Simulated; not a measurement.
Several settings converged on Pt3Ti (P4mm, 4 atoms in the cell)

```yaml
crystal:
  lattice:
    - [3.93960, 0.00000, 0.00000]
    - [0.00000, 3.93960, 0.00000]
    - [0.00000, 0.00000, 3.93960]
  atoms:
    - { symbol: Ti, position: [0.00000, 0.00000, 0.01269] }
    - { symbol: Pt, position: [0.00000, 0.50000, 0.50000] }
    - { symbol: Pt, position: [0.50000, 0.00000, 0.50000] }
    - { symbol: Pt, position: [0.50000, 0.50000, 0.00000] }
```

Base method: PBE (plane waves, PAW).

Base settings: basis.ecutwfc = 420 eV; kpoints.mp_grid.grid = 8 8 8; hamiltonian.xc = pbe; hamiltonian.pseudopotentials = {kind: paw} (the program's default PAW files); scf.occupations.method = gaussian; scf.occupations.width = 0.1 eV.

**The width of Gaussian smearing**

In this ladder: kpoints.mp_grid.grid = 13 13 13.

Narrow widths need finer meshes than wide ones, so the last steps can hold mesh noise.

| scf.occupations.width | free energy less the last step's (meV/atom) | energy extrapolated to zero width less the last step's (meV/atom) |
|---|---|---|
| 1 eV | -151.89 | 23.07 |
| 0.5 eV | -29.52 | 6.26 |
| 0.3 eV | -8.37 | 1.81 |
| 0.2 eV | -3.10 | 0.47 |
| 0.1 eV | -0.56 | 0.04 |
| 0.05 eV | 0.00 | 0.00 |

Widest scf.occupations.width that holds the energy extrapolated to zero width within 2 meV/atom of the last step, with all finer ones: 0.3 eV; the step before is off by 6.3 meV/atom.

Widest scf.occupations.width that holds the free energy within 2 meV/atom of the last step, with all finer ones: 0.1 eV; the step before is off by 3.1 meV/atom.

The extrapolation to zero width removes most of the smearing's effect on the energy.

**The width of cold smearing**

In this ladder: kpoints.mp_grid.grid = 13 13 13; scf.occupations.method = cold.

Narrow widths need finer meshes than wide ones, so the last steps can hold mesh noise.

| scf.occupations.width | free energy less the last step's (meV/atom) |
|---|---|
| 0.5 eV | 1.66 |
| 0.3 eV | 0.31 |
| 0.2 eV | -0.11 |
| 0.1 eV | -0.01 |
| 0.05 eV | 0.00 |

Widest scf.occupations.width that holds the free energy within 1 meV/atom of the last step, with all finer ones: 0.3 eV; the step before is off by 1.7 meV/atom.

On the base run: the starting cell has typed, rounded lattice constants, without a prior relaxation at this level. Its lattice was rescaled by up to half a per cent. One atom was moved a little off its site on purpose. Spin polarisation is off.

Keys are those of the program.
